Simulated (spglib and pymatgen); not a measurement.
Simulated powder pattern, Cu Kα1, λ = 1.54056 Å (kinematic, ideal powder, no thermal factors, no anomalous dispersion; the 14 strongest lines at most, above 1 %, up to 2θ = 90°):

```tsv
2θ (°)	I/Imax (%)
24.67	33
29.94	23
35.14	100
39.14	23
39.80	18
50.07	15
50.49	11
50.59	15
56.57	13
57.05	12
69.24	13
73.86	9.4
74.27	9.1
81.75	8.5
```

Which structure gives this pattern?
A. HoFeC2, Amm2 (No. 38), a = 3.5758 Å, b = 4.5186 Å, c = 5.9557 Å, α = β = γ = 90.00°
B. DyFeC2, Amm2 (No. 38), a = 3.6123 Å, b = 4.5262 Å, c = 5.9640 Å, α = β = γ = 90.00°
C. Dy(FeSi)2, I4/mmm (No. 139), a = b = 3.8770 Å, c = 9.8345 Å, α = β = γ = 90.00°
D. LuFeC2, Amm2 (No. 38), a = 3.4535 Å, b = 4.4975 Å, c = 5.9128 Å, α = β = γ = 90.00°

B, DyFeC2, Amm2 (No. 38), a = 3.6123 Å, b = 4.5262 Å, c = 5.9640 Å, α = β = γ = 90.00°

Other candidates: HoFeC2, DFT-relaxed, Materials Project mp-1018052; Dy(FeSi)2, DFT-relaxed, Materials Project mp-4939; LuFeC2, DFT-relaxed, Materials Project mp-1001606.

Structure: Materials Project mp-1018065, relaxed with DFT. (spglib and pymatgen; tolerance 0.01 Å.)
